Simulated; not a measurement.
# A series of runs on Ge₂Sb₂Te₅ (P1, 9 atoms in the cell)

```xyz
9
Lattice="4.2200 0.0000 0.0000 -2.1100 3.6546 0.0000 0.0000 0.0000 17.2400" Properties=species:S:1:pos:R:3 pbc="T T T"
Te    -0.0171    -0.0080     0.0056
Ge     2.1143     1.2156     1.8030
Ge    -0.0215     2.4282    15.4011
Te     0.0060     2.4518     3.5705
Te     2.1206     1.2163    13.7453
Sb     0.0086    -0.0077     5.4668
Sb     0.0018     0.0236    11.7692
Te     2.1181     1.2019     7.2326
Te    -0.0009     2.4421     9.9659
```

Base run A: PBE run with an electronic-structure code, self-consistent single point.

Its settings: kpoints.mp_grid.grid = 5 5 1; hamiltonian.xc = pbe; hamiltonian.pseudopotentials = {kind: paw} (the program's default PAW files); scf.occupations.method = cold; scf.occupations.width = 0.2 eV.

The starting cell was generated: these elements placed on a structure prototype, without a prior relaxation; it need not be a known phase or ordering of this composition. Its atoms were displaced at random. The program's pressure includes its estimate of the finite-basis (Pulay) stress. A gap is left out here, as mesh or smearing make it unsure.

Runs:
- B: hamiltonian.xc: pbe → lda [LDA (PW92)]
- C: hamiltonian.xc: pbe → pbesol [PBEsol]
- D: hamiltonian.xc: pbe → rpbe [RPBE]
- E: hamiltonian.xc: pbe → revpbe [revPBE]
- F: hamiltonian.xc: pbe → blyp [BLYP]
- G: hamiltonian.xc: pbe → r2scan [r2SCAN]

| run | pressure (GPa) | largest force (eV/Å) |
|---|---|---|
| A | 1.36 | 0.680 |
| B | … | 0.704 |
| C | -1.32 | 0.674 |
| D | 2.76 | 0.679 |
| E | … | 0.679 |
| F | 5.64 | 0.744 |
| G | 0.59 | 0.779 |

**Question.** Complete the blanks.

**Answer.** 
- B, pressure (GPa): -2.45
- E, pressure (GPa): 2.36

Keys are those of the program.
